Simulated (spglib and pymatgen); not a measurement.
**Dy3(GaNi3)2 in Im-3m**

Space group Im-3m (No. 229); a = 8.907 Å, b = 8.907 Å, c = 8.907 Å, α = 90.00°, β = 90.00°, γ = 90.00°

```csv
atom,site,symmetry,x,y,z
Dy,12e,4m.m,0.0000,0.0000,0.2952
Ga,8c,.-3m,0.2500,0.2500,0.2500
Ni,24h,m.m2,0.0000,0.3359,0.3359
```

Task: Generate every atomic position in the conventional cell.

Result: 44 atoms, in fractional coordinates:

| atom | x | y | z |
|---|---|---|---|
| Dy | 0.0000 | 0.0000 | 0.2952 |
| Dy | 0.0000 | 0.0000 | 0.7048 |
| Dy | 0.0000 | 0.2952 | 0.0000 |
| Dy | 0.0000 | 0.7048 | 0.0000 |
| Dy | 0.2048 | 0.5000 | 0.5000 |
| Dy | 0.2952 | 0.0000 | 0.0000 |
| Dy | 0.5000 | 0.2048 | 0.5000 |
| Dy | 0.5000 | 0.5000 | 0.2048 |
| Dy | 0.5000 | 0.5000 | 0.7952 |
| Dy | 0.5000 | 0.7952 | 0.5000 |
| Dy | 0.7048 | 0.0000 | 0.0000 |
| Dy | 0.7952 | 0.5000 | 0.5000 |
| Ga | 0.2500 | 0.2500 | 0.2500 |
| Ga | 0.2500 | 0.2500 | 0.7500 |
| Ga | 0.2500 | 0.7500 | 0.2500 |
| Ga | 0.2500 | 0.7500 | 0.7500 |
| Ga | 0.7500 | 0.2500 | 0.2500 |
| Ga | 0.7500 | 0.2500 | 0.7500 |
| Ga | 0.7500 | 0.7500 | 0.2500 |
| Ga | 0.7500 | 0.7500 | 0.7500 |
| Ni | 0.0000 | 0.3359 | 0.3359 |
| Ni | 0.0000 | 0.3359 | 0.6641 |
| Ni | 0.0000 | 0.6641 | 0.3359 |
| Ni | 0.0000 | 0.6641 | 0.6641 |
| Ni | 0.1641 | 0.1641 | 0.5000 |
| Ni | 0.1641 | 0.5000 | 0.1641 |
| Ni | 0.1641 | 0.5000 | 0.8359 |
| Ni | 0.1641 | 0.8359 | 0.5000 |
| Ni | 0.3359 | 0.0000 | 0.3359 |
| Ni | 0.3359 | 0.0000 | 0.6641 |
| Ni | 0.3359 | 0.3359 | 0.0000 |
| Ni | 0.3359 | 0.6641 | 0.0000 |
| Ni | 0.5000 | 0.1641 | 0.1641 |
| Ni | 0.5000 | 0.1641 | 0.8359 |
| Ni | 0.5000 | 0.8359 | 0.1641 |
| Ni | 0.5000 | 0.8359 | 0.8359 |
| Ni | 0.6641 | 0.0000 | 0.3359 |
| Ni | 0.6641 | 0.0000 | 0.6641 |
| Ni | 0.6641 | 0.3359 | 0.0000 |
| Ni | 0.6641 | 0.6641 | 0.0000 |
| Ni | 0.8359 | 0.1641 | 0.5000 |
| Ni | 0.8359 | 0.5000 | 0.1641 |
| Ni | 0.8359 | 0.5000 | 0.8359 |
| Ni | 0.8359 | 0.8359 | 0.5000 |

Coordinates from mp-1191661 of the Materials Project (computed, not measured). Analysis: spglib and pymatgen, 0.01 Å.
